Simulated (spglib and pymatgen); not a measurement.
Space group I4₁/a, origin choice 1 (No. 88); a = b = 5.2889 Å, c = 11.5144 Å, α = β = γ = 90.00°

```json
[
 {"atom": "Tc", "site": "4b", "symmetry": "-4..", "x": "0.0000", "y": "0.0000", "z": "0.5000"},
 {"atom": "Ag", "site": "4a", "symmetry": "-4..", "x": "0.0000", "y": "0.0000", "z": "0.0000"},
 {"atom": "O", "site": "16f", "symmetry": "1", "x": "0.2670", "y": "0.1353", "z": "0.1660"}
]
```

In the conventional cell, repeated periodically, the Ag atom at (0.0000, 0.0000, 0.0000) of the first cell is removed; no atom relaxes.

Q: Which space group has the crystal after this change?

A: Tetragonal, point group -4 (order 4, from 8), Pearson symbol tP23. Geometry alone; nothing is said of energy. Sites in one of the equivalent settings:

Space group P-4 (No. 81); a = b = 5.2889 Å, c = 11.5144 Å, α = β = γ = 90.00°

```csv
atom,site,symmetry,x,y,z
Tc,1c,-4..,0.5000,0.5000,0.0000
Tc,2g,2..,0.5000,0.0000,0.2500
Ag,2g,2..,0.0000,0.5000,0.2500
O,4h,1,0.1353,0.2330,0.4160
O,4h,1,0.2670,0.1353,0.1660
O,4h,1,0.6353,0.2330,0.3340
O,4h,1,0.2670,0.6353,0.0840
Tc,1b,-4..,0.0000,0.0000,0.5000
Ag,1d,-4..,0.5000,0.5000,0.5000
```

Coordinates from mp-7206 of the Materials Project (computed, not measured). Analysis: spglib and pymatgen, 0.01 Å.
